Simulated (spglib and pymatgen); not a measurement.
# Zr₆Ga₁₆Pd₇ structure problem

Space group Fm-3m (No. 225); a = b = c = 12.5365 Å, α = β = γ = 90.00°

| atom | site | symmetry | x | y | z |
|---|---|---|---|---|---|
| Zr | 24e | 4m.m | 0.0000 | 0.0000 | 0.3083 |
| Ga | 32f | .3m | 0.1215 | 0.1215 | 0.1215 |
| Ga | 32f | .3m | 0.3398 | 0.3398 | 0.3398 |
| Pd | 4a | m-3m | 0.0000 | 0.0000 | 0.0000 |
| Pd | 24d | m.mm | 0.0000 | 0.2500 | 0.2500 |

Primitive lattice vectors (Å):
```
0.0000  6.2682  6.2682
6.2682  0.0000  6.2682
6.2682  6.2682  0.0000
```

Problem. Compute the reciprocal basis b1, b2, b3 (a_i·b_j = 2π δ_ij).

Solution. rows in 1/Å:
```
-0.5012   0.5012   0.5012
 0.5012  -0.5012   0.5012
 0.5012   0.5012  -0.5012
```

Zone volume 0.5036 Å⁻³.

Problem. Reduce the Γ-centred 6×6×6 Monkhorst–Pack mesh by symmetry and time reversal: how many points are left?

Solution. 16 of 216.

Structure: Materials Project mp-1194145, relaxed with DFT. By spglib and pymatgen, symprec 0.01 Å.
